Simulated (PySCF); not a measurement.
Gas-phase reaction: SnO + H2O2 ⇌ SnO2 + H2O

Method: PySCF energies plus ideal-gas RRHO corrections (1 bar). † marks an energy on the PBE0/def2-TZVP geometry and frequencies. MP2 freezes the core. All species are closed-shell singlets. Sn: scalar-relativistic def2 core potential, no spin-orbit coupling. SnO2: computed as isolated molecules; such fragments, hydroxides, amides, oligomers or adducts are transient or little studied in the gas. MP2 isn't extrapolated to the basis-set limit.

PBE0/def2-SVP† gives ΔH°(298 K) = -34 kJ.

Problem. What do LDA/def2-TZVP†, ωB97X-V/def2-TZVP†, MP2/def2-SVP† give?

Solution. LDA/def2-TZVP†: -92 kJ; ωB97X-V/def2-TZVP†: -80 kJ; MP2/def2-SVP†: -69 kJ. For scale, ΔH°(298 K) is -34 kJ at this level, -75 kJ at ωB97M-V/def2-TZVP†, and runs from -117 to 1 kJ over the 18 levels computed.
